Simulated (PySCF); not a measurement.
Gas-phase reaction: (CH3)3Si + CH3Si(OH)3 + 2 CH ⇌ 2 SiH4 + 3 CH3CO (acetyl)

Computed with PySCF (xtb for GFN2) and rigid-rotor harmonic-oscillator thermochemistry at 1 bar. † marks an energy on the PBE0/def2-TZVP geometry and frequencies; other levels use their own. Open shells (unrestricted): (CH3)3Si (multiplicity 2), CH (multiplicity 2), CH3CO (acetyl) (multiplicity 2); the rest are closed-shell singlets. GFN2 has no spin-polarisation term. Spin-orbit splitting is ignored; it lowers the true energy and changes the entropy of CH. B3LYP is the form with VWN-RPA correlation. (CH3)3Si, CH3Si(OH)3: computed as isolated molecules; such fragments, hydroxides, amides, oligomers or adducts are transient or little studied in the gas. Warning, point group unlike the PBE0 one: CH3Si(OH)3 (GFN2-xTB). Warning, spin contamination: CH (B3LYP/def2-TZVP†, BLYP/def2-TZVP†, LDA/def2-TZVP†, ωB97M-V/def2-TZVP†, ωB97X-V/def2-TZVP†).

```tsv
level	ΔH°(298 K), kJ
B3LYP/def2-TZVP†	-238
BLYP/def2-TZVP†	-301
GFN2-xTB	___
LDA/def2-TZVP†	-278
ωB97M-V/def2-TZVP†	___
ωB97X-V/def2-TZVP†	___
```

**Question.** Some entries are withheld; supply them.

**Answer.** 
- GFN2-xTB, ΔH°(298 K), kJ: -498
- ωB97M-V/def2-TZVP†, ΔH°(298 K), kJ: -166
- ωB97X-V/def2-TZVP†, ΔH°(298 K), kJ: -193
